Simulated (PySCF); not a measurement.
Gas-phase reaction: 2 SnCl₃ + 2 Br₂ ⇌ 2 SnBr₂ + 3 Cl₂

Method: PySCF energies (xtb for GFN2) plus ideal-gas RRHO corrections (1 bar). † marks an energy on the PBE0/def2-TZVP geometry and frequencies; other levels use their own. CCSD(T) freezes the core. Open shells (unrestricted): SnCl₃ (multiplicity 2); the rest are closed-shell singlets. GFN2 has no spin-polarisation term. B3LYP is the form with VWN-RPA correlation. Sn: scalar-relativistic def2 core potential, no spin-orbit coupling. Br: all electrons, no relativistic terms. SnCl₃: computed as isolated molecules; such fragments, hydroxides, amides, oligomers or adducts are transient or little studied in the gas. CCSD(T) isn't extrapolated to the basis-set limit. The harmonic model lacks anharmonicity and excited electronic states, which grow with temperature; levels with a mode under 35 cm⁻¹ are left out. Soft modes under 120 cm⁻¹ make the harmonic entropy rough for SnCl₃, SnBr₂.

ΔH° and ΔS° at 298 K: B3LYP/def2-TZVP† 199 kJ, 133 J/K; BLYP/def2-TZVP† 181 kJ, 133 J/K; CCSD(T)/def2-SVP† 252 kJ, 133 J/K; GFN2-xTB 28 kJ, 110 J/K; PBE/def2-SVP 251 kJ, 130 J/K.

Q: With the heat capacities included, give log10 K (1 bar) at 500, 1000, 1400, 2000, 2500 K from B3LYP/def2-TZVP†, BLYP/def2-TZVP†, CCSD(T)/def2-SVP†, GFN2-xTB, PBE/def2-SVP.

A: 
```json
[
 {"T (K)": "500", "B3LYP/def2-TZVP†": "-13.9", "BLYP/def2-TZVP†": "-12.0", "CCSD(T)/def2-SVP†": "-19.5", "GFN2-xTB": "2.8", "PBE/def2-SVP": "-19.5"},
 {"T (K)": "1000", "B3LYP/def2-TZVP†": "-3.8", "BLYP/def2-TZVP†": "-2.8", "CCSD(T)/def2-SVP†": "-6.6", "GFN2-xTB": "3.9", "PBE/def2-SVP": "-6.6"},
 {"T (K)": "1400", "B3LYP/def2-TZVP†": "-1.0", "BLYP/def2-TZVP†": "-0.3", "CCSD(T)/def2-SVP†": "-3.0", "GFN2-xTB": "4.1", "PBE/def2-SVP": "-3.1"},
 {"T (K)": "2000", "B3LYP/def2-TZVP†": "1.1", "BLYP/def2-TZVP†": "1.5", "CCSD(T)/def2-SVP†": "-0.3", "GFN2-xTB": "4.3", "PBE/def2-SVP": "-0.4"},
 {"T (K)": "2500", "B3LYP/def2-TZVP†": "2.0", "BLYP/def2-TZVP†": "2.4", "CCSD(T)/def2-SVP†": "0.9", "GFN2-xTB": "4.3", "PBE/def2-SVP": "0.7"}
]
```
